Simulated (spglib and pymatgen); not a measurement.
Ca4IrO6 in R-3c

```cif
data_Ca24Ir6O36
_chemical_formula_sum 'Ca24 Ir6 O36'
_space_group_name_H-M_alt 'R-3c :H'
_space_group_IT_number 167
_space_group_name_Hall '-R 3 2"c'
_cell_length_a 9.42794
_cell_length_b 9.42794
_cell_length_c 11.25257
_cell_angle_alpha 90.000
_cell_angle_beta 90.000
_cell_angle_gamma 120.000
loop_
_atom_site_label
_atom_site_type_symbol
_atom_site_symmetry_multiplicity
_atom_site_Wyckoff_symbol
_atom_site_fract_x
_atom_site_fract_y
_atom_site_fract_z
_atom_site_occupancy
Ca1 Ca 18 e 0.36033 0.36033 0.75000 1
Ca2 Ca 6 a 0.00000 0.00000 0.25000 1
Ir1 Ir 6 b 0.00000 0.00000 0.00000 1
O1 O 36 f 0.19227 0.03300 0.10430 1
```

**Question.** How many optical modes are there at Γ, of which symmetry, and which show in IR and Raman spectra?

**Answer.** Point group -3m, 22 atoms in the primitive cell, 66 modes. Γ = 4A1g + 6A2g + 10Eg + 5A1u + 7A2u + 12Eu. Acoustic: A2u + Eu. IR active: 6A2u + 11Eu. Raman active: 4A1g + 10Eg. Silent: 6A2g + 5A1u. (Labels as in phonopy's character tables, standard setting.)

Coordinates from mp-4100 of the Materials Project (computed, not measured). Analysis: spglib and pymatgen, 0.01 Å.
